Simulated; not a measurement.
Method: frozen-core CCSD(T)/def2-TZVPP // PBE-D3(BJ)/def2-SVP run with an electronic-structure code.

Input for the program:
```yaml
crystal:
  periodic: [false, false, false]
  atoms:
    - { symbol: Zr, position_ang: [0.031705, 0.217824, 0.013434] }
    - { symbol: O, position_ang: [-0.759691, 1.985746, 0.098049] }
    - { symbol: H, position_ang: [-1.153041, 2.864958, 0.1445] }
    - { symbol: O, position_ang: [1.96415, 0.372689, 0.039779] }
    - { symbol: H, position_ang: [2.925238, 0.450918, 0.049131] }
    - { symbol: O, position_ang: [-0.553812, -0.82595, 1.538794] }
    - { symbol: H, position_ang: [-0.841688, -1.347967, 2.296766] }
    - { symbol: O, position_ang: [-0.523862, -0.661205, -1.62292] }
    - { symbol: H, position_ang: [-0.8036, -1.096504, -2.436649] }
basis:
  gaussian: { orbitals: def2-TZVPP }
correlation:
  method: ccsd_t
```

Output:

```
Functional definition: HF
1508 factors; integrals over basis functions are off by at most 9.1e-4 eV
mean field evaluation 1: about -9479.3203 eV, gradient 7.9e1 eV
mean field evaluation 2: about -9479.4473 eV, gradient 7.9e1 eV
mean field evaluation 4: about -9489.2585 eV, gradient 3.0e0 eV
mean field evaluation 8: about -9489.3284 eV, gradient 1.5e-1 eV
mean field evaluation 16: about -9483.8911 eV, gradient 5.9e1 eV
mean field -9489.32847065 eV, -348.7263891986 hartree, gradient 2.0e-6 eV, S^2 0.000000; 0 other end points of the search recorded, 0 dependent functions left out
4 core orbitals not correlated
reference -9489.32847065 eV, -348.7263891986 hartree; 20, 20 occupied and 212, 212 virtual orbitals, 1508 factors
second order -36.02452091 eV of doubles, -0.00000000 eV of singles
cycle   1  -34.89747514 eV  change     1.1e0 eV  update   1.6e-1
cycle   2  -35.73085411 eV  change   -8.3e-1 eV  update   6.2e-2
cycle   3  -35.97062271 eV  change   -2.4e-1 eV  update   2.8e-2
cycle   4  -35.95233225 eV  change    1.8e-2 eV  update   8.4e-3
cycle   5  -35.94207597 eV  change    1.0e-2 eV  update   2.8e-3
cycle   6  -35.94410455 eV  change   -2.0e-3 eV  update   9.0e-4
cycle   7  -35.94372770 eV  change    3.8e-4 eV  update   2.6e-4
cycle   8  -35.94355101 eV  change    1.8e-4 eV  update   7.1e-5
cycle   9  -35.94357778 eV  change   -2.7e-5 eV  update   2.5e-5
perturbative correction -1.41683395 eV, -0.0520676873 hartree
Total energy: -9526.68888238 eV, -350.0993590059 hartree
```

Cost: very roughly 8 core-minutes.
